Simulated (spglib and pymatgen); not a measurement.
## TbMnO3 structure problem

```
CELL_PARAMETERS angstrom
      5.63502     0.00000     0.00000
      0.00000     7.56733     0.00000
      0.00000     0.00000     5.27123
ATOMIC_POSITIONS crystal
  Tb 0.57180 0.25000 0.51813
  Tb 0.42820 0.75000 0.48187
  Tb 0.92820 0.75000 0.01813
  Tb 0.07180 0.25000 0.98187
  Mn 0.50000 0.00000 0.00000
  Mn 0.00000 0.00000 0.50000
  Mn 0.00000 0.50000 0.50000
  Mn 0.50000 0.50000 0.00000
  O  0.96682 0.25000 0.39435
  O  0.03318 0.75000 0.60565
  O  0.53318 0.75000 0.89435
  O  0.46682 0.25000 0.10565
  O  0.80946 0.05370 0.80006
  O  0.19054 0.94630 0.19994
  O  0.69054 0.94630 0.30006
  O  0.30946 0.05370 0.69994
  O  0.30946 0.44630 0.69994
  O  0.69054 0.55370 0.30006
  O  0.19054 0.55370 0.19994
  O  0.80946 0.44630 0.80006
```

Question: Compute the reciprocal basis b1, b2, b3 (a_i·b_j = 2π δ_ij).

Answer: rows in 1/Å:
```
1.1150  0.0000  0.0000
0.0000  0.8303  0.0000
0.0000  0.0000  1.1920
```

Zone volume 1.104 Å⁻³.

Question: How many irreducible k-points remain of a Γ-centred 6×6×6 mesh, with time reversal?

Answer: 64 of 216.

Structure: Materials Project mp-22055, relaxed with DFT. By spglib and pymatgen, symprec 0.01 Å.
